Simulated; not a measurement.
composition Li15Si4, cell Li60Si16, first heated far above this temperature, then brought to it, at a temperature that wasn't checked against the liquidus, so perhaps supercooled [in the run: it was liquid; mean temperature 1009 K (target 1030 K)]; MD at a mean temperature of 1009 K and a mean pressure of 0.0 GPa, 2.0 ps sampled (in preparation the cell's shape was held), k-points: one point, (1/4, 1/4, 1/4), no spin polarisation or spin-orbit coupling.

Prepared at the same level. The atoms began on random sites, so units and networks may differ from a laboratory melt's. Atoms moved only 3.2 Å² (mean square) in the hot stage, so mixing may be incomplete. On the run's last frame a denser k-mesh moved the forces by 0.030 eV/Å rms, the static pressure by 0.01 GPa and the free energy by 2 meV/atom, which is about how far such values are converged. Warnings of the run: stress scf threshold loose, symmetry auto disabled.

**Question.** What first peak of g(Si-Si); density; Li-Li-Li angle; coordination of Si (bonds up to Li-Si 3.82, Si-Si 3.26 Å) does the program with r2SCAN give?

**Answer.** 
The first peak of g(Si-Si) is 2.40 Å, height 2.4 and the density is 0.98 g/cm³. The Li-Li-Li angle is mean 96°, spread 34°, most frequent near 56° and the coordination of Si (bonds up to Li-Si 3.82, Si-Si 3.26 Å) is 11.3 (11-fold 34 %, 12-fold 34 %, 10-fold 17 %).
